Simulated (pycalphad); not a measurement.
CALPHAD calculation (pycalphad, COST 507 light-alloy database (1999)), 1 atm. The database dates from 1999; later assessments differ in places, in temperatures and in the compounds included.

Molar enthalpy of Zn-0.7239Sn (wt.%) in equilibrium (SER reference):

```json
[
 {"T (°C)": "577", "H (kJ/mol)": "23.13", "phases": "liquid"},
 {"T (°C)": "537", "H (kJ/mol)": "21.87", "phases": "liquid"},
 {"T (°C)": "497", "H (kJ/mol)": "20.62", "phases": "liquid"},
 {"T (°C)": "457", "H (kJ/mol)": "19.37", "phases": "liquid"},
 {"T (°C)": "437", "H (kJ/mol)": "18.74", "phases": "liquid"},
 {"T (°C)": "417", "H (kJ/mol)": "16.31", "phases": "liquid + hcp (Zn)"},
 {"T (°C)": "377", "H (kJ/mol)": "9.74", "phases": "hcp (Zn) + liquid"},
 {"T (°C)": "337", "H (kJ/mol)": "8.50", "phases": "hcp (Zn) + liquid"},
 {"T (°C)": "297", "H (kJ/mol)": "7.35", "phases": "hcp (Zn) + liquid"},
 {"T (°C)": "257", "H (kJ/mol)": "6.21", "phases": "hcp (Zn) + liquid"},
 {"T (°C)": "217", "H (kJ/mol)": "5.10", "phases": "hcp (Zn) + liquid"},
 {"T (°C)": "197", "H (kJ/mol)": "4.51", "phases": "hcp (Zn) + bct (Sn)"},
 {"T (°C)": "177", "H (kJ/mol)": "3.97", "phases": "hcp (Zn) + bct (Sn)"},
 {"T (°C)": "137", "H (kJ/mol)": "2.90", "phases": "hcp (Zn) + bct (Sn)"},
 {"T (°C)": "97", "H (kJ/mol)": "1.85", "phases": "hcp (Zn) + bct (Sn)"},
 {"T (°C)": "57", "H (kJ/mol)": "0.81", "phases": "hcp (Zn) + bct (Sn)"}
]
```

Cooling from 437 °C to 197 °C, across the freezing range, releases 14.2 kJ/mol, or 217 J/g. The slope is 31 J/(mol K) in the liquid and 27 J/(mol K) just below the solidus, where it includes any heat of precipitation. Liquidus 418 °C, solidus 199 °C. Changes were sought between steps of 20 K, so a narrower field can be missed.
